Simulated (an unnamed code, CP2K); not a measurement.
A CP2K input for a self-consistent single point of ScAu2 (P1, 3 atoms in the cell) (DFT LDA (Pade form), GPW, DZVP-MOLOPT-SR-GTH basis, GTH-PADE potentials (GTH_POTENTIALS)):

```
&GLOBAL
  PROJECT scf
  RUN_TYPE ENERGY_FORCE
  PRINT_LEVEL LOW
&END GLOBAL
&FORCE_EVAL
  METHOD Quickstep
  STRESS_TENSOR ANALYTICAL
  &DFT
    BASIS_SET_FILE_NAME BASIS_MOLOPT
    POTENTIAL_FILE_NAME GTH_POTENTIALS
    &QS
      METHOD GPW
      EPS_DEFAULT 1E-10
    &END QS
    &MGRID
      CUTOFF 600
      REL_CUTOFF 50
      NGRIDS 5
    &END MGRID
    &SCF
      SCF_GUESS ATOMIC
      EPS_SCF 1E-7
      MAX_SCF 100
      ADDED_MOS 6
      &DIAGONALIZATION
        ALGORITHM STANDARD
      &END DIAGONALIZATION
      &MIXING
        METHOD BROYDEN_MIXING
        ALPHA 0.3
        NBUFFER 10
        BETA 1
      &END MIXING
      &SMEAR ON
        METHOD FERMI_DIRAC
        ELECTRONIC_TEMPERATURE [K] 1160.45
      &END SMEAR
    &END SCF
    &KPOINTS
      SCHEME MACDONALD 6 6 7 0.08333333333 0.08333333333 0
    &END KPOINTS
    &XC
      &XC_FUNCTIONAL PADE
      &END XC_FUNCTIONAL
    &END XC
    &PRINT
      &MO
        EIGENVALUES T
        OCCUPATION_NUMBERS T
        NDIGITS 8
        FILENAME mo
        &EACH
          QS_SCF 0
        &END EACH
        ADD_LAST NUMERIC
      &END MO
      &MULLIKEN OFF
      &END MULLIKEN
    &END PRINT
  &END DFT
  &SUBSYS
    &CELL
      A 5.05367400 0.00000000 0.00000000
      B 2.56809900 4.35252600 0.00000000
      C -3.81088600 -2.17626300 2.50612100
      PERIODIC XYZ
    &END CELL
    &COORD
      SCALED
      Sc       0.00282600     0.00433700     0.00550500
      Au       0.65758000     0.66121300    -0.00090300
      Au       0.33959300     0.33445000    -0.00460200
    &END COORD
    &KIND Sc
      BASIS_SET DZVP-MOLOPT-SR-GTH-q11
      POTENTIAL GTH-PADE-q11
    &END KIND
    &KIND Au
      BASIS_SET DZVP-MOLOPT-SR-GTH-q11
      POTENTIAL GTH-PADE-q11
    &END KIND
  &END SUBSYS
  &PRINT
    &FORCES ON
    &END FORCES
    &STRESS_TENSOR ON
    &END STRESS_TENSOR
  &END PRINT
&END FORCE_EVAL
```

Write the same calculation as an input for the unnamed code.

One input that does it (others would too):

Input for the unnamed code:
```yaml
# ScAu2
crystal:
  lattice:
    - [-1.772095, 1.772095, 4.388505]
    - [1.772095, -1.772095, 4.388505]
    - [1.772095, 1.772095, -4.388505]
  atoms:
    - { symbol: Sc, position: [0.002826, 0.004337, 0.005505] }
    - { symbol: Au, position: [0.657580, 0.661213, -0.000903] }
    - { symbol: Au, position: [0.339593, 0.334450, -0.004602] }
kpoints:
  mp_grid: { grid: [6, 6, 7] }
hamiltonian:
  xc: lda
  pseudopotentials: { paw: { folder: ./paw }, kind: paw }
scf:
  occupations: { method: fermi_dirac, width: 0.1 }
output:
  forces: true
  eigenvalues: true
  stress: true
```

Basis, cutoffs, solver keys and any potentials are the target program's own. This input uses DFT, LDA (PW92), plane waves, PAW files made with PBE. LDA parametrisations can differ slightly between programs.

The starting cell comes from a database of computed structures (which also holds hypothetical and non-ambient phases and stackings), without a prior relaxation at this level. Its atoms were displaced at random from the sites of space group no. 139.
